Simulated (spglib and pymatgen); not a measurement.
## LaSi3Rh in I4mm

Space group I4mm (No. 107); a = 4.270 Å, b = 4.270 Å, c = 9.869 Å, α = 90.00°, β = 90.00°, γ = 90.00°

```csv
atom,site,symmetry,x,y,z
La,2a,4mm,0.0000,0.0000,0.9995
Si,2a,4mm,0.0000,0.0000,0.4119
Si,4b,2mm.,0.0000,0.5000,0.2620
Rh,2a,4mm,0.0000,0.0000,0.6545
```

The cell is strained by +3 % along [110]; perpendicular directions and fractional coordinates are kept.

**Question.** Which space group has the crystal after this change?

**Answer.** Orthorhombic, point group mm2 (order 4, from 8), Pearson symbol oF20. Sites in one of the equivalent settings:

Space group Fmm2 (No. 42); a = 6.0383 Å, b = 6.2195 Å, c = 9.8693 Å, α = 90.00°, β = 90.00°, γ = 90.00°

| atom | site | symmetry | x | y | z |
|---|---|---|---|---|---|
| La | 4a | mm2 | 0.0000 | 0.0000 | 0.9995 |
| Si | 4a | mm2 | 0.0000 | 0.0000 | 0.4119 |
| Si | 8b | ..2 | 0.2500 | 0.2500 | 0.2620 |
| Rh | 4a | mm2 | 0.0000 | 0.0000 | 0.6545 |

Structure: Materials Project mp-1070124, relaxed with DFT. Analysis: spglib and pymatgen, 0.01 Å.
